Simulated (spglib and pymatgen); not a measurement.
A powder of Hf3N2 is trigonal.

Simulated powder pattern, Fe Kα, λ = 1.93735 Å (kinematic, ideal powder, no thermal factors, no anomalous dispersion; the 18 strongest lines at most, above 1 %, up to 2θ = 90°):

```tsv
2θ (°)	I/Imax (%)
41.24	31
42.13	13
44.02	45
45.57	84
48.03	100
54.16	8.7
57.75	13
65.87	15
70.37	3.0
74.55	39
80.24	20
85.65	20
88.95	4.6
89.54	2.0
```

Task: What lattice and cell parameters give these lines?

Result: Centring R, a = 3.1988 Å, b = 3.1988 Å, c = 23.2645 Å, α = 90.00°, β = 90.00°, γ = 120.00°. Lines: 41.24° (1 0 -1 1), 42.13° (0 1 -1 2), 44.02° (0009), 45.57° (1 0 -1 4), 48.03° (0 1 -1 5), 54.16° (1 0 -1 7), 57.75° (0 1 -1 8), 65.87° (1 0 -1 10), 70.37° (0 1 -1 11), 74.55° (1 1 -2 0), 80.24° (1 0 -1 13), 85.65° (0 1 -1 14), 88.95° (0 2 -2 1), 89.54° (2 0 -2 2). The structure behind the pattern has space group R-3m, hexagonal axes (No. 166); the lines alone need not fix it.

Coordinates from mp-1224388 of the Materials Project (computed, not measured). (spglib and pymatgen; tolerance 0.01 Å.)
